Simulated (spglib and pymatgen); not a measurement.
Space group I4/mcm (No. 140); a = b = 6.7324 Å, c = 5.8868 Å, α = β = γ = 90.00°

```
atom  site  symmetry       x       y       z
----  ----  --------  ------  ------  ------
Rh      4a       422  0.0000  0.0000  0.2500
Pb      8h      m.2m  0.1654  0.3346  0.0000
```

### Question
List all atoms of the conventional cell.

### Answer
12 atoms, in fractional coordinates:

```tsv
atom	x	y	z
Rh	0.0000	0.0000	0.2500
Rh	0.0000	0.0000	0.7500
Rh	0.5000	0.5000	0.2500
Rh	0.5000	0.5000	0.7500
Pb	0.1654	0.3346	0.0000
Pb	0.1654	0.6654	0.5000
Pb	0.3346	0.1654	0.5000
Pb	0.3346	0.8346	0.0000
Pb	0.6654	0.1654	0.0000
Pb	0.6654	0.8346	0.5000
Pb	0.8346	0.3346	0.5000
Pb	0.8346	0.6654	0.0000
```

Structure: Materials Project mp-321, relaxed with DFT. Analysis: spglib and pymatgen, 0.01 Å.
